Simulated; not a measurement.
Unnamed-code run on the (001) slab of In (cut from a parent of space group no. 139; 4 atoms in the cell): self-consistent single point

Method: PBE, PAW files (plane waves; the unnamed code).

Input as run:

Input for the unnamed code:
```yaml
# In
crystal:
  lattice:
    - [3.259750, 0.000000, 0.000000]
    - [0.000000, 3.259750, 0.000000]
    - [0.000000, 0.000000, 21.447305]
  atoms:
    - { symbol: In, position: [0.000000, 0.000000, 0.442126] }
    - { symbol: In, position: [0.500000, 0.500000, 0.326381] }
    - { symbol: In, position: [0.000000, 0.000000, 0.673619] }
    - { symbol: In, position: [0.500000, 0.500000, 0.557874] }
basis:
  ecutwfc: 420.0
kpoints:
  mp_grid: { grid: [9, 9, 1] }
hamiltonian:
  xc: pbe
  pseudopotentials: { paw: { folder: ./paw }, kind: paw }
scf:
  occupations: { method: fermi_dirac, width: 0.1 }
output:
  forces: true
  eigenvalues: true
  stress: true
```

The program printed (abridged):

```
WARN dft: RAYON_NUM_THREADS=1 ignored (pool sized by the plan → 1); use --threads N
Pseudopotentials: kind: paw
Pseudopotential: In, paw, valence charge 13
Crystal: 4 atoms, lattice volume = 227.898 Å³
Basis set: ecut = 420 eV, 4511 PW (Γ), exchange–correlation on 48×48×288 points (8 copies of the dense FFT grid, shifted against one another)
Bands: 32, of which v1, the nominal top of the filled ones, is band 26 counted from 1 (25 counted from 0)
Symmetry: 16 space group operations
Space group: P4/nmm (ITA 129), of the structure as read, at distance tolerance 6.1e-5 Å
k-points: 15 of 81
Initial density: superposition of atomic densities (neutral atoms: chi_scale 0, normalization atom)
Initial wavefunctions: pseudopotential atomic-orbital guess
Eigensolver: davidson
Functional: x = pbe(κ = 0.804, μ = 0.2195149727645171), c = pbe(β = 0.06672455060314922)
iter 1 solved again at ethr=2.03e-3 eV; its pass at ethr=3.10e-3 eV (dr2=1.05e0 eV) is discarded
SCF iter   1: F=—  HF=-22391.486137 eV  |F-HF|=—  |Δ(HF+E_count)|=         —  Δρ=9.71e-3  dr2=1.08e0  ethr=2.03e-3  ⟨swp⟩=1.0  Hψ=2724  notcnv=0
all-band conjugate gradients solve this SCF's bands
preconditioner: auto → LDOS
SCF iter   2: F=—  HF=-22391.371300 eV  |F-HF|=—  |Δ(HF+E_count)|=   1.15e-1  Δρ=8.67e-3  dr2=2.83e-1  ethr=2.03e-3  ⟨swp⟩=3.3  Hψ=1216  notcnv=0  defer=3
SCF iter   3: F=—  HF=-22391.313711 eV  |F-HF|=—  |Δ(HF+E_count)|=   5.76e-2  Δρ=2.46e-3  dr2=3.00e-2  ethr=5.44e-4  ⟨swp⟩=2.6  Hψ=1044  notcnv=0  defer=4
SCF iter   4: F=—  HF=-22391.306520 eV  |F-HF|=—  |Δ(HF+E_count)|=   7.19e-3  Δρ=5.16e-4  dr2=7.17e-4  ethr=5.78e-5  ⟨swp⟩=2.0  Hψ=862  notcnv=0  defer=4
SCF iter   5: F=—  HF=-22391.306402 eV  |F-HF|=—  |Δ(HF+E_count)|=   1.18e-4  Δρ=2.02e-4  dr2=1.02e-4  ethr=1.38e-6  ⟨swp⟩=2.0  Hψ=887  notcnv=0  defer=4
SCF iter   6: F=—  HF=-22391.306414 eV  |F-HF|=—  |Δ(HF+E_count)|=   1.24e-5  Δρ=3.15e-5  dr2=2.12e-6  ethr=1.97e-7  ⟨swp⟩=2.0  Hψ=853  notcnv=0  defer=4
SCF iter   7: F=—  HF=-22391.306486 eV  |F-HF|=—  |Δ(HF+E_count)|=   7.13e-5  Δρ=9.48e-6  dr2=2.89e-7  ethr=4.08e-9  ⟨swp⟩=2.0  Hψ=874  notcnv=0  defer=4
SCF iter   8: F=-22391.306486 eV  HF=-22391.306486 eV  |F-HF|=7.40e-9  |Δ(HF+E_count)|=   4.15e-8  Δρ=2.27e-6  dr2=9.12e-9  ethr=1.92e-10  ⟨swp⟩=8.4  Hψ=2199  notcnv=0
SCF 1 converged in 8 iterations: F = -22391.306486 eV  dr2 = 9.12e-9
SCF converged after 8 iterations
Free energy (F): -22391.306486 eV
Harris-Foulkes:  -22391.306486 eV  (|F-HF|=7.40e-9)
Internal energy: -22391.250712 eV  (E = F + TS)
E sigma→0 (E₀):  -22391.278599 eV
Entropy (-TS):   -0.055774 eV (-13.943 meV/atom)
Fermi energy:    2.786438 eV
--- Per-component energies (eV) ---
  E_band       = -483.971695
  E_kinetic    = 863.595870
  E_local      = -28732.232060  (includes V_loc(G=0)·N_el)
  E_nonlocal   = 1305.838211
  E_hartree    = 13763.910474
  E_xc         = -573.718558
  E_vxc        = -358.932766  (∫ρ·V_xc dr)
  E_paw        = -16825.194306  (= ΣΔE_a)
  E_vpaw       = -1090.054409  (= ΣTr[D̂ρ^β])
  E_aug_tail   = 0.000579  (compensation charges beyond the density's cutoff)
  E_ewald      = 7806.549078
  E_smearing   = -0.055774  (= −TS)
  E_closure    = 0.000000  (closes the sum)
  Σ components = -22391.306486   (vs F -22391.306486, Δ=0.00e0)
--- Forces (eV/Å), atoms counted from 1 ---
  atom   1  In     0.00000000     0.00000000    -0.03890901
  atom   2  In     0.00000000     0.00000000    -0.05551029
  atom   3  In     0.00000000     0.00000000     0.05551029
  atom   4  In     0.00000000     0.00000000     0.03890901
  max |Σ_I F_I| component: 1.39e-17 eV/Å
--- Stress (GPa, compression-positive) ---
       -0.365873       0.000000       0.000000
        0.000000      -0.365873       0.000000
        0.000000       0.000000       0.358217
  P = ⅓ Tr σ = -0.1245 GPa (-1.245 kbar)
  The stress holds the Pulay correction. Without it, at fixed plane waves, as pw.x and ABINIT print it: P = -0.1380 GPa
--- Band table (eV; the first three rows and the last of 15) ---
  k-point 0: bands = ["-12.1445", "-12.0919", "-12.0369", "-12.0185", "-12.0044", "-11.9605", "-11.8877", "-11.8602", "-11.8602", "-11.8291", "-11.7848", "-11.7848", "-11.6976", "-11.6881", "-11.6881", "-11.6627", "-11.6277", "-11.6124", "-11.6074", [...]
  k-point 1: bands = ["-12.1154", "-12.0658", "-12.0135", "-11.9965", "-11.9812", "-11.9449", "-11.8900", "-11.8559", "-11.8532", "-11.8286", "-11.7897", "-11.7866", "-11.7123", "-11.7068", "-11.7031", "-11.6544", "-11.6488", "-11.6356", "-11.6251", [...]
  k-point 2: bands = ["-12.0611", "-12.0195", "-11.9756", "-11.9467", "-11.9244", "-11.9115", "-11.9096", "-11.8360", "-11.8263", "-11.8239", "-11.8071", "-11.7534", "-11.7503", "-11.7295", "-11.7195", "-11.7020", "-11.6793", "-11.6708", "-11.6374", [...]
  k-point 14: bands = ["-12.0679", "-12.0639", "-12.0146", "-12.0100", "-11.9441", "-11.9435", "-11.9363", "-11.9311", "-11.7888", "-11.7856", "-11.7098", "-11.7064", "-11.6568", "-11.6537", "-11.6503", "-11.6462", "-11.5405", "-11.5373", [...]
```

The run converged in 8 iterations.

The starting cell has typed, rounded lattice constants, without a prior relaxation at this level. The slab is cut from that crystal, and its faces are unrelaxed. Its lattice was rescaled by up to half a per cent.
